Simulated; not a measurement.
## Lattice and modes of InAs(1−x)Sb(x) (zinc blende start)

Aim: how do volume and zone-centre modes change with x in InAs(1−x)Sb(x) (zinc blende start)?

Calculated with an electronic-structure code; DFT LDA, scalar-relativistic, plane waves, PAW; PAW set soft_1.

Most raw output is cut from this account.

### 1. Set-up

It takes space group F-43m (No. 216, cubic). The conventional cell has a = 6.060 Å, b = 6.060 Å, c = 6.060 Å, α = 90.00°, β = 90.00°, γ = 90.00°. As has 4 In at 2.62 Å nearest. Nearest to In lie 4 As at 2.62 Å. Farther neighbours are not listed.

### 2. First relaxation: x = 0

The cell for x = 0 and its atoms are relaxed from a typed start.

input.yaml reads:

```yaml
crystal:
  lattice:
    - [6.06, 0.0, 0.0]
    - [0.0, 6.06, 0.0]
    - [0.0, 0.0, 6.06]
  atoms:
    - { symbol: As, position: [0.25, 0.25, 0.25] }
    - { symbol: As, position: [0.75, 0.75, 0.25] }
    - { symbol: As, position: [0.75, 0.25, 0.75] }
    - { symbol: As, position: [0.25, 0.75, 0.75] }
    - { symbol: In, position: [0.0, 0.0, 0.0] }
    - { symbol: In, position: [0.5, 0.5, 0.0] }
    - { symbol: In, position: [0.5, 0.0, 0.5] }
    - { symbol: In, position: [0.0, 0.5, 0.5] }
kpoints:
  mp_grid: { grid: [6, 6, 6], shift: [0.5, 0.5, 0.5] }
hamiltonian:
  xc: lda
  pseudopotentials: { kind: paw, paw: { folder: soft_1 }, xc_functional: pbe }
scf:
  occupations: { method: gaussian, width: 0.02 }
output:
  forces: true
  stress: true
  eigenvalues: true
relax:
  adjacent_minimum: "off"
  f_tol: 0.004
  max_steps: 80
  cell: { stress_tol: 0.04 }
```

Launch:

```
$ dft run input.yaml --threads 8 --pin off --max-ram 16384MiB --backend cpu --events-out ev --progress --plain --runs-dir out
```

Wall time 17 s (8 threads of Arm Neoverse N1, shared host); peak memory 0.83 GiB.

Relaxation path:

| step | energy less that of the first step (eV) | largest force component (eV/Å) | pressure (GPa) | volume (Å³) |
| --- | --- | --- | --- | --- |
| 1 | 0.0000 | 0.0000 | -0.99 | 222.55 |
| 2 | -0.0090 | 0.0000 | 0.58 | 216.72 |
| 3 | -0.0123 | 0.0000 | -0.02 | 218.84 |
| 4* | -0.0118 | 0.0000 | -0.02 | 218.84 |

Relaxation steps marked * repeat the geometry before them on a plane-wave basis chosen anew for their cell, so energy and pressure can jump there.

The run keeps the 96 symmetry operations that it works with, so distortions that break them were not tested.

| conventional cell, symmetrised | before | after | change |
| --- | --- | --- | --- |
| a (Å) | 6.060 | 6.026 | -0.6 % |
| b (Å) | 6.060 | 6.026 | -0.6 % |
| c (Å) | 6.060 | 6.026 | -0.6 % |
| volume (Å³/atom) | 27.82 | 27.35 | -1.7 % |

Final coordinates:

```cif
data_structure
_symmetry_space_group_name_H-M 'P 1'
_symmetry_Int_Tables_number 1
_cell_length_a 6.0262
_cell_length_b 6.0262
_cell_length_c 6.0262
_cell_angle_alpha 90.000
_cell_angle_beta 90.000
_cell_angle_gamma 90.000
_cell_volume 218.84
loop_
_atom_site_label
_atom_site_type_symbol
_atom_site_fract_x
_atom_site_fract_y
_atom_site_fract_z
_atom_site_occupancy
As1 As 0.25000 0.25000 0.25000 1
As2 As 0.75000 0.75000 0.25000 1
As3 As 0.75000 0.25000 0.75000 1
As4 As 0.25000 0.75000 0.75000 1
In5 In 0.00000 0.00000 0.00000 1
In6 In 0.50000 0.50000 0.00000 1
In7 In 0.50000 0.00000 0.50000 1
In8 In 0.00000 0.50000 0.50000 1
```

This step gave:

```yaml
pressure: -0.01967 GPa
gap_on_the_k_mesh: 0.8159 eV
volume_per_atom: 27.35 Å³
```

The relaxation ends at 27.35 Å³/atom.

The cell shrank by 1.7 % in volume.

### 3. A member of the series: x = 0

The relaxation for x = 0 is finished with tight tolerances.

input.yaml, the sections that differ from step 2:

```yaml
crystal:
  lattice:
    - [6.0261737229, 0.0, 0.0]
    - [0.0, 6.0261737229, 0.0]
    - [0.0, 0.0, 6.0261737229]
  atoms:
    - { symbol: As, position: [0.25, 0.25, 0.25] }
    - { symbol: As, position: [0.75, 0.75, 0.25] }
    - { symbol: As, position: [0.75, 0.25, 0.75] }
    - { symbol: As, position: [0.25, 0.75, 0.75] }
    - { symbol: In, position: [0.0, 0.0, 0.0] }
    - { symbol: In, position: [0.5, 0.5, 0.0] }
    - { symbol: In, position: [0.5, 0.0, 0.5] }
    - { symbol: In, position: [0.0, 0.5, 0.5] }
scf:
  occupations: { method: fixed }
relax:
  adjacent_minimum: "off"
  f_tol: 0.001
  max_steps: 60
  cell: { stress_tol: 0.01 }
# kpoints, hamiltonian, output: as in step 2
```

Run time: 16 s. Hardware: 8 threads; peak memory 0.82 GiB.

Little changed from the start: no atom moved by 0.005 Å and no cell edge by 0.1 %.

The forces vanish by symmetry.

### 4. Zone-centre modes of the member: x = 0

The zone-centre modes follow for x = 0. This cell is a multiple of the primitive cell of the parent lattice, whose zone-edge modes fold onto its centre.

input.yaml, the sections that differ from step 3:

```yaml
crystal:
  lattice:
    - [6.0255170856, 0.0, 0.0]
    - [0.0, 6.0255170856, 0.0]
    - [0.0, 0.0, 6.0255170856]
  atoms:
    - { symbol: As, position: [0.25, 0.25, 0.25] }
    - { symbol: As, position: [0.75, 0.75, 0.25] }
    - { symbol: As, position: [0.75, 0.25, 0.75] }
    - { symbol: As, position: [0.25, 0.75, 0.75] }
    - { symbol: In, position: [0.0, 0.0, 0.0] }
    - { symbol: In, position: [0.5, 0.5, 0.0] }
    - { symbol: In, position: [0.5, 0.0, 0.5] }
    - { symbol: In, position: [0.0, 0.5, 0.5] }
output:
  eigenvalues: true
phonons:
  method: dfpt
# kpoints, hamiltonian, scf: as in step 3
# relax: removed
```

Run time: 1.7 min. Hardware: 8 threads; peak memory 3.2 GiB; 13 min of CPU time.

Numbers from this step:

| Quantity | Value |
| --- | --- |
| sum-rule residual before enforcement | 6.14e-5 eV/Å² |
| highest mode at the zone centre of this cell (no LO-TO term) | 215.9 cm⁻¹ |
| lowest mode at the zone centre of this cell, translations apart | 49.77 cm⁻¹ |

Without the LO-TO term. Patterns of degenerate modes are one choice out of their space. The modes at Γ (shares of kinetic energy by element, %):

| mode | frequency (cm⁻¹) | As % | In % |
| --- | --- | --- | --- |
| 1 | 0.0 | 39 | 61 |
| 2 | 0.0 | 39 | 61 |
| 3 | 0.0 | 39 | 61 |
| 4 | 49.8 | 31 | 69 |
| 5 | 49.8 | 31 | 69 |
| 6 | 49.8 | 31 | 69 |
| 7 | 49.8 | 31 | 69 |
| 8 | 49.8 | 31 | 69 |
| 9 | 49.8 | 31 | 69 |
| 10 | 168.3 | 0 | 100 |
| 11 | 168.3 | 0 | 100 |
| 12 | 168.3 | 0 | 100 |
| 13 | 197.1 | 100 | 0 |
| 14 | 197.1 | 100 | 0 |
| 15 | 197.1 | 100 | 0 |
| 16 | 215.3 | 61 | 39 |
| 17 | 215.3 | 61 | 39 |
| 18 | 215.3 | 61 | 39 |
| 19 | 215.9 | 69 | 31 |
| 20 | 215.9 | 69 | 31 |
| 21 | 215.9 | 69 | 31 |
| 22 | 215.9 | 69 | 31 |
| 23 | 215.9 | 69 | 31 |
| 24 | 215.9 | 69 | 31 |

Displacements in mode 7 (49.8 cm⁻¹), the largest set to 1:
```
As1 -0.44  0.64 -0.09
As2  0.11 -0.46  0.09
As3 -0.11 -0.64  0.57
As4  0.44  0.46 -0.57
In5  0.40 -0.60  0.34
In6 -0.18  0.20 -0.34
In7  0.18  0.60 -1.00
In8 -0.40 -0.20  1.00
```

Displacements in mode 14 (197.1 cm⁻¹), the largest set to 1:
```
As1  0.00  0.66  1.00
As2  0.00 -0.66  1.00
As3  0.00  0.66 -1.00
As4  0.00 -0.66 -1.00
In5  0.00  0.00  0.00
In6  0.00  0.00  0.00
In7  0.00  0.00  0.00
In8  0.00  0.00  0.00
```

Without the field, and with the three translations set apart, the lowest mode of the cell is real, 49.8 cm⁻¹, and the highest lies at 215.9 cm⁻¹.

### 5. First relaxation: x = 1

The cell for x = 1 and its atoms are relaxed from a typed start.

System of this step: InSb. The structure is cubic, space group F-43m (No. 216). The conventional cell has a = 6.480 Å, b = 6.480 Å, c = 6.480 Å, α = 90.00°, β = 90.00°, γ = 90.00°. Nearest to In lie 4 Sb at 2.81 Å. Nearest to Sb lie 4 In at 2.81 Å. Farther neighbours are not listed.

input.yaml reads:

```yaml
crystal:
  lattice:
    - [6.48, 0.0, 0.0]
    - [0.0, 6.48, 0.0]
    - [0.0, 0.0, 6.48]
  atoms:
    - { symbol: In, position: [0.0, 0.0, 0.0] }
    - { symbol: In, position: [0.5, 0.5, 0.0] }
    - { symbol: In, position: [0.5, 0.0, 0.5] }
    - { symbol: In, position: [0.0, 0.5, 0.5] }
    - { symbol: Sb, position: [0.25, 0.25, 0.25] }
    - { symbol: Sb, position: [0.75, 0.75, 0.25] }
    - { symbol: Sb, position: [0.75, 0.25, 0.75] }
    - { symbol: Sb, position: [0.25, 0.75, 0.75] }
kpoints:
  mp_grid: { grid: [6, 6, 6], shift: [0.5, 0.5, 0.5] }
hamiltonian:
  xc: lda
  pseudopotentials: { kind: paw, paw: { folder: soft_1 }, xc_functional: pbe }
scf:
  occupations: { method: gaussian, width: 0.02 }
output:
  forces: true
  stress: true
  eigenvalues: true
relax:
  adjacent_minimum: "off"
  f_tol: 0.004
  max_steps: 80
  cell: { stress_tol: 0.04 }
```

Wall time 19 s (8 threads); peak memory 0.93 GiB; 2.3 min of CPU time.

Step by step:

| step | energy less that of the first step (eV) | largest force component (eV/Å) | pressure (GPa) | volume (Å³) |
| --- | --- | --- | --- | --- |
| 1 | 0.0000 | 0.0000 | -0.63 | 272.10 |
| 2 | -0.0015 | 0.0000 | 0.64 | 264.76 |
| 3 | -0.0080 | 0.0000 | -0.02 | 268.38 |
| 4* | -0.0076 | 0.0000 | -0.02 | 268.38 |

Relaxation steps marked * repeat the geometry before them on a plane-wave basis chosen anew for their cell, so energy and pressure can jump there.

The run keeps the 96 symmetry operations that it works with, so distortions that break them were not tested.

| conventional cell, symmetrised | before | after | change |
| --- | --- | --- | --- |
| a (Å) | 6.480 | 6.450 | -0.5 % |
| b (Å) | 6.480 | 6.450 | -0.5 % |
| c (Å) | 6.480 | 6.450 | -0.5 % |
| volume (Å³/atom) | 34.01 | 33.55 | -1.4 % |

The relaxed structure:

```cif
data_structure
_symmetry_space_group_name_H-M 'P 1'
_symmetry_Int_Tables_number 1
_cell_length_a 6.4503
_cell_length_b 6.4503
_cell_length_c 6.4503
_cell_angle_alpha 90.000
_cell_angle_beta 90.000
_cell_angle_gamma 90.000
_cell_volume 268.38
loop_
_atom_site_label
_atom_site_type_symbol
_atom_site_fract_x
_atom_site_fract_y
_atom_site_fract_z
_atom_site_occupancy
In1 In 0.00000 0.00000 0.00000 1
In2 In 0.50000 0.50000 0.00000 1
In3 In 0.50000 0.00000 0.50000 1
In4 In 0.00000 0.50000 0.50000 1
Sb5 Sb 0.25000 0.25000 0.25000 1
Sb6 Sb 0.75000 0.75000 0.25000 1
Sb7 Sb 0.75000 0.25000 0.75000 1
Sb8 Sb 0.25000 0.75000 0.75000 1
```

The relaxation ends at 33.55 Å³/atom.

The cell shrank by 1.4 % in volume.

### 6. A member of the series: x = 1

The relaxation for x = 1 is finished with tight tolerances.

input.yaml, the sections that differ from step 5:

```yaml
crystal:
  lattice:
    - [6.4503447687, 0.0, 0.0]
    - [0.0, 6.4503447687, 0.0]
    - [0.0, 0.0, 6.4503447687]
  atoms:
    - { symbol: In, position: [0.0, 0.0, 0.0] }
    - { symbol: In, position: [0.5, 0.5, 0.0] }
    - { symbol: In, position: [0.5, 0.0, 0.5] }
    - { symbol: In, position: [0.0, 0.5, 0.5] }
    - { symbol: Sb, position: [0.25, 0.25, 0.25] }
    - { symbol: Sb, position: [0.75, 0.75, 0.25] }
    - { symbol: Sb, position: [0.75, 0.25, 0.75] }
    - { symbol: Sb, position: [0.25, 0.75, 0.75] }
scf:
  occupations: { method: fixed }
relax:
  adjacent_minimum: "off"
  f_tol: 0.001
  max_steps: 60
  cell: { stress_tol: 0.01 }
# kpoints, hamiltonian, output: as in step 5
```

Run time: 18 s. Hardware: 8 threads; peak memory 0.91 GiB.

Little changed from the start: no atom moved by 0.005 Å and no cell edge by 0.1 %.

The forces vanish by symmetry.

### 7. Modes of this member: x = 1

The zone-centre modes follow for x = 1. This cell is a multiple of the primitive cell of the parent lattice, whose zone-edge modes fold onto its centre.

input.yaml, the sections that differ from step 6:

```yaml
crystal:
  lattice:
    - [6.4495442742, 0.0, 0.0]
    - [0.0, 6.4495442742, 0.0]
    - [0.0, 0.0, 6.4495442742]
  atoms:
    - { symbol: In, position: [0.0, 0.0, 0.0] }
    - { symbol: In, position: [0.5, 0.5, 0.0] }
    - { symbol: In, position: [0.5, 0.0, 0.5] }
    - { symbol: In, position: [0.0, 0.5, 0.5] }
    - { symbol: Sb, position: [0.25, 0.25, 0.25] }
    - { symbol: Sb, position: [0.75, 0.75, 0.25] }
    - { symbol: Sb, position: [0.75, 0.25, 0.75] }
    - { symbol: Sb, position: [0.25, 0.75, 0.75] }
output:
  eigenvalues: true
phonons:
  method: dfpt
# kpoints, hamiltonian, scf: as in step 6
# relax: removed
```

Run time: 1.9 min. Hardware: 8 threads; peak memory 3.7 GiB; 15 min of CPU time.

Without the LO-TO term. Patterns of degenerate modes are one choice out of their space. The modes at Γ (shares of kinetic energy by element, %):

| mode | frequency (cm⁻¹) | In % | Sb % |
| --- | --- | --- | --- |
| 1 | 0.0 | 49 | 51 |
| 2 | 0.0 | 49 | 51 |
| 3 | 0.0 | 49 | 51 |
| 4 | 37.6 | 56 | 44 |
| 5 | 37.6 | 56 | 44 |
| 6 | 37.6 | 56 | 44 |
| 7 | 37.6 | 56 | 44 |
| 8 | 37.6 | 56 | 44 |
| 9 | 37.6 | 56 | 44 |
| 10 | 144.2 | 0 | 100 |
| 11 | 144.2 | 0 | 100 |
| 12 | 144.2 | 0 | 100 |
| 13 | 151.4 | 100 | 0 |
| 14 | 151.4 | 100 | 0 |
| 15 | 151.4 | 100 | 0 |
| 16 | 173.9 | 44 | 56 |
| 17 | 173.9 | 44 | 56 |
| 18 | 173.9 | 44 | 56 |
| 19 | 173.9 | 44 | 56 |
| 20 | 173.9 | 44 | 56 |
| 21 | 173.9 | 44 | 56 |
| 22 | 178.9 | 51 | 49 |
| 23 | 178.9 | 51 | 49 |
| 24 | 178.9 | 51 | 49 |

Without the field, and with the three translations set apart, the lowest mode of the cell is real, 37.6 cm⁻¹, and the highest lies at 178.9 cm⁻¹.

### 8. First relaxation: x = 0.5

The cell for x = 0.5 and its atoms are relaxed from a typed start.

System of this step: In2SbAs. Symmetry: P-4m2, No. 115, tetragonal system. Conventional cell: a = 4.434 Å, b = 4.434 Å, c = 6.270 Å, α = 90.00°, β = 90.00°, γ = 90.00°. Nearest to As lie 4 In at 2.71 Å. Nearest to In lie 2 As at 2.71 Å and 2 Sb at 2.71 Å. Sb has 4 In at 2.71 Å nearest. Farther neighbours are not listed.

input.yaml reads:

```yaml
crystal:
  lattice:
    - [6.27, 0.0, 0.0]
    - [0.0, 6.27, 0.0]
    - [0.0, 0.0, 6.27]
  atoms:
    - { symbol: As, position: [0.75, 0.25, 0.75] }
    - { symbol: As, position: [0.25, 0.75, 0.75] }
    - { symbol: In, position: [0.0, 0.0, 0.0] }
    - { symbol: In, position: [0.5, 0.5, 0.0] }
    - { symbol: In, position: [0.5, 0.0, 0.5] }
    - { symbol: In, position: [0.0, 0.5, 0.5] }
    - { symbol: Sb, position: [0.25, 0.25, 0.25] }
    - { symbol: Sb, position: [0.75, 0.75, 0.25] }
kpoints:
  mp_grid: { grid: [6, 6, 6], shift: [0.5, 0.5, 0.5] }
hamiltonian:
  xc: lda
  pseudopotentials: { kind: paw, paw: { folder: soft_1 }, xc_functional: pbe }
scf:
  occupations: { method: gaussian, width: 0.02 }
output:
  forces: true
  stress: true
  eigenvalues: true
relax:
  adjacent_minimum: "off"
  f_tol: 0.004
  max_steps: 80
  cell: { stress_tol: 0.04 }
```

It took 48 s on 8 threads; peak memory 1 GiB.

The steps of the relaxation:

| step | energy less that of the first step (eV) | largest force component (eV/Å) | pressure (GPa) | volume (Å³) |
| --- | --- | --- | --- | --- |
| 1 | 0.0000 | 1.0767 | -0.33 | 246.49 |
| 2 | -0.0614 | 0.9245 | -0.34 | 244.66 |
| 3 | -0.2288 | 0.0108 | -0.29 | 244.27 |
| 4 | -0.2316 | 0.0110 | -0.07 | 243.27 |
| 5 | -0.2317 | 0.0001 | 0.00 | 242.94 |
| 6* | -0.2313 | 0.0001 | 0.00 | 242.94 |

Relaxation steps marked * repeat the geometry before them on a plane-wave basis chosen anew for their cell, so energy and pressure can jump there.

The run keeps the 16 symmetry operations that it works with, so distortions that break them were not tested.

| cell as run | before | after | change |
| --- | --- | --- | --- |
| a (Å) | 6.270 | 6.237 | -0.5 % |
| b (Å) | 6.270 | 6.237 | -0.5 % |
| c (Å) | 6.270 | 6.245 | -0.4 % |
| volume (Å³/atom) | 30.81 | 30.37 | -1.4 % |

The atoms that moved most (Å, as changes of fractional coordinates times the final cell):

| atom | dx | dy | dz | length |
| --- | --- | --- | --- | --- |
| In4 | 0.000 | 0.000 | -0.104 | 0.104 |
| In3 | 0.000 | 0.000 | -0.104 | 0.104 |
| In6 | 0.000 | 0.000 | 0.104 | 0.104 |
| In5 | 0.000 | 0.000 | 0.104 | 0.104 |

The relaxation ends at 30.37 Å³/atom.

The cell shrank by 1.4 % in volume. First to last step the energy falls by 0.231 eV, across changes of basis; the largest move, 0.10 Å, is that of In3 and 3 other atoms alike.

### 9. A member of the series: x = 0.5

The relaxation for x = 0.5 is finished with tight tolerances.

input.yaml, the sections that differ from step 8:

```yaml
crystal:
  lattice:
    - [6.2371460544, 0.0, 0.0]
    - [0.0, 6.2371460544, 0.0]
    - [0.0, 0.0, 6.2449158905]
  atoms:
    - { symbol: As, position: [0.75, 0.25, 0.75] }
    - { symbol: As, position: [0.25, 0.75, 0.75] }
    - { symbol: In, position: [0.0, 0.0, -0.0166901642] }
    - { symbol: In, position: [0.5, 0.5, -0.0166901642] }
    - { symbol: In, position: [0.5, 0.0, 0.5166901642] }
    - { symbol: In, position: [0.0, 0.5, 0.5166901642] }
    - { symbol: Sb, position: [0.25, 0.25, 0.25] }
    - { symbol: Sb, position: [0.75, 0.75, 0.25] }
scf:
  occupations: { method: fixed }
relax:
  adjacent_minimum: "off"
  f_tol: 0.001
  max_steps: 60
  cell: { stress_tol: 0.01 }
# kpoints, hamiltonian, output: as in step 8
```

It took 18 s on 8 threads; peak memory 0.99 GiB.

Little changed from the start: no atom moved by 0.005 Å and no cell edge by 0.1 %.

The largest force component left is 0.057 meV/Å.

### 10. Modes of this member: x = 0.5

The zone-centre modes follow for x = 0.5. This cell is a multiple of the primitive cell of the parent lattice, whose zone-edge modes fold onto its centre.

Edit input.yaml of step 9 so:

```diff
@@ -22,9 +22,4 @@
 output:
-  forces: true
-  stress: true
   eigenvalues: true
-relax:
-  adjacent_minimum: "off"
-  f_tol: 0.001
-  max_steps: 60
-  cell: { stress_tol: 0.01 }
+phonons:
+  method: dfpt
```

It took 6.6 min on 8 threads; peak memory 5.3 GiB.

Without the LO-TO term. Patterns of degenerate modes are one choice out of their space. Modes at Γ, with each element's share of the kinetic energy:

| mode | frequency (cm⁻¹) | As % | In % | Sb % |
| --- | --- | --- | --- | --- |
| 1 | 0.0 | 18 | 54 | 29 |
| 2 | 0.0 | 18 | 54 | 29 |
| 3 | 0.0 | 18 | 54 | 29 |
| 4 | 42.1 | 0 | 56 | 44 |
| 5 | 42.4 | 17 | 63 | 20 |
| 6 | 42.4 | 17 | 63 | 20 |
| 7 | 42.7 | 11 | 61 | 28 |
| 8 | 42.7 | 11 | 61 | 28 |
| 9 | 42.9 | 31 | 69 | 0 |
| 10 | 154.6 | 0 | 100 | 0 |
| 11 | 158.6 | 0 | 100 | 0 |
| 12 | 162.7 | 0 | 100 | 0 |
| 13 | 163.7 | 24 | 10 | 66 |
| 14 | 164.2 | 21 | 13 | 66 |
| 15 | 164.2 | 21 | 13 | 66 |
| 16 | 182.8 | 0 | 44 | 56 |
| 17 | 183.2 | 1 | 48 | 51 |
| 18 | 183.2 | 1 | 48 | 51 |
| 19 | 197.5 | 68 | 27 | 6 |
| 20 | 197.5 | 68 | 27 | 6 |
| 21 | 200.4 | 58 | 37 | 5 |
| 22 | 201.3 | 69 | 31 | 0 |
| 23 | 203.4 | 65 | 35 | 0 |
| 24 | 203.4 | 65 | 35 | 0 |

Without the field, and with the three translations set apart, the lowest mode of the cell is real, 42.1 cm⁻¹, and the highest lies at 203.4 cm⁻¹.

For the highest mode at the zone centre of this cell (no LO-TO term), step 4 gave 216 cm⁻¹; this run, with In2SbAs and x 0.5, gives 203 cm⁻¹ (-6 %).

### 11. The series together

The members are set side by side, also those not shown above.

One ordering for each x; the mixing energy is counted from the straight line between the two end members. Cells along the composition range:

| x | space group | mixing energy (meV/atom) | volume (Å³/atom) | first cell vector (Å) | third cell vector (Å) |
| --- | --- | --- | --- | --- | --- |
| 0 | F-43m | 0 | 27.35 | 6.026 | 6.026 |
| 0.25 | P-43m | 17.79 | 28.84 | 6.134 | 6.134 |
| 0.5 | P-4m2 | 22.2 | 30.37 | 6.237 | 6.245 |
| 0.75 | P-43m | 15.59 | 31.93 | 6.345 | 6.345 |
| 1 | F-43m | 0 | 33.53 | 6.449 | 6.449 |

Levels at the zone centre of the cell, translations apart; modes folded in from the zone edge are among them, so a column need not follow one mode. Zone-centre values along the composition range:

| x | lowest level (cm⁻¹) | highest level (cm⁻¹) |
| --- | --- | --- |
| 0 | 49.77 | 215.9 |
| 0.25 | 45.42 | 208.7 |
| 0.5 | 42.09 | 203.4 |
| 0.75 | 39.77 | 197.9 |
| 1 | 37.61 | 178.9 |

### 12. Outcome

| Property | Result |
| --- | --- |
| members | 5 |
| highest level (no LO-TO term), x = 0 | 215.9 cm⁻¹ |
| highest level (no LO-TO term), x = 1 | 178.9 cm⁻¹ |

In words: The volume departs from the straight line between the end members by at most -0.24 %, at x = 0.5. The mixing energy is largest in size at x = 0.5, +22.2 meV/atom, so these ordered cells lie above the separated end members at zero temperature. A cell of 8 atoms repeats one ordering, while a real alloy is disordered, so its lines broaden and gaps and mixing energies differ. These are harmonic frequencies at zero temperature: anharmonic shifts, linewidths and thermal expansion are left out. The PAW files were made for PBE; the program adapts parts of them to the functional of the run, but their partial waves stay those of PBE, an approximation that was not tested in this session. The k mesh is shifted off Γ, so the gap on the mesh misses a band edge that lies there.

[Logs are printed without paths, hosts, clocks, repeated set-up lines and the standing remarks that a program may print on its own settings, such as how far it seeks lower states.]

[Hosts, paths, dates, database ids (printed as entryN), source tags and the programs' standing remarks are cut or masked in the printed files.]
